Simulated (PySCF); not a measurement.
Gas-phase reaction: 4 SiHCl₂ ⇌ SiH₄ + 3 SiCl + 5 Cl

Method: PySCF energies plus ideal-gas RRHO corrections (1 bar). † marks an energy on the PBE0/def2-TZVP geometry and frequencies; other levels use their own. MP2 and CCSD(T) freeze the core. Open shells (unrestricted): SiHCl₂ (multiplicity 2), SiCl (multiplicity 2), Cl (multiplicity 2); the rest are closed-shell singlets. Spin-orbit splitting is ignored; it lowers the true energy and changes the entropy of SiCl, Cl. B3LYP is the form with VWN-RPA correlation. SiHCl₂: computed as isolated molecules; such fragments, hydroxides, amides, oligomers or adducts are transient or little studied in the gas. MP2 isn't extrapolated to the basis-set limit. CCSD(T) isn't extrapolated to the basis-set limit.

```tsv
level	ΔH°(298 K), kJ
B3LYP/def2-TZVP†	___
CCSD(T)/def2-TZVPP†	1608
MP2/def2-SVP†	1581
PBE0/def2-SVP†	___
PBE0/def2-TZVP	1718
```

Problem. Fill in the missing entries.

Solution. 
- B3LYP/def2-TZVP†, ΔH°(298 K), kJ: 1593
- PBE0/def2-SVP†, ΔH°(298 K), kJ: 1666
